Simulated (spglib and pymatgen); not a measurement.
Given:

```xyz
28
Lattice="12.4902 0.0000 0.0000 0.0000 4.1243 0.0000 0.0000 0.0000 14.8989" Properties=species:S:1:pos:R:3 pbc="T T T"
Y      5.4226     1.0311     5.7939
Y      7.0676     3.0932     9.1050
Y      0.8225     3.0932    13.2434
Y     11.6677     1.0311     1.6556
Y      5.2177     1.0311    13.4338
Y      7.2726     3.0932     1.4652
Y      1.0274     3.0932     5.9843
Y     11.4628     1.0311     8.9146
Eu     9.4637     1.0311     5.0071
Eu     3.0265     3.0932     9.8919
Eu     9.2716     3.0932    12.4566
Eu     3.2186     1.0311     2.4424
Se     2.5890     1.0311    12.2599
Se     9.9012     3.0932     2.6390
Se     3.6561     3.0932     4.8104
Se     8.8341     1.0311    10.0885
Se     1.6557     1.0311     7.8979
Se    10.8345     3.0932     7.0010
Se     4.5894     3.0932     0.4485
Se     7.9008     1.0311    14.4505
Se     0.3026     1.0311     4.2416
Se    12.1876     3.0932    10.6574
Se     5.9425     3.0932    11.6910
Se     6.5477     1.0311     3.2079
Se     5.1240     1.0311     8.6204
Se     7.3662     3.0932     6.2786
Se     1.1211     3.0932     1.1709
Se    11.3691     1.0311    13.7280
```

### Question
What is the symmetry of this crystal? Give space group, standard cell and sites.

### Answer
Orthorhombic, point group mmm, Pearson symbol oP28; the primitive cell holds 28 atoms. Sites, in one of the equivalent choices of origin:

Space group Pnma (No. 62); a = 12.490 Å, b = 4.124 Å, c = 14.899 Å, α = 90.00°, β = 90.00°, γ = 90.00°

```tsv
atom	site	symmetry	x	y	z
Y	4c	.m.	0.4342	0.2500	0.3889
Y	4c	.m.	0.0823	0.7500	0.4017
Eu	4c	.m.	0.2577	0.2500	0.1639
Se	4c	.m.	0.2073	0.2500	0.8229
Se	4c	.m.	0.1326	0.2500	0.5301
Se	4c	.m.	0.0242	0.2500	0.2847
Se	4c	.m.	0.0898	0.7500	0.0786
```

Coordinates from mp-1193787 of the Materials Project (computed, not measured). (spglib and pymatgen; tolerance 0.01 Å.)
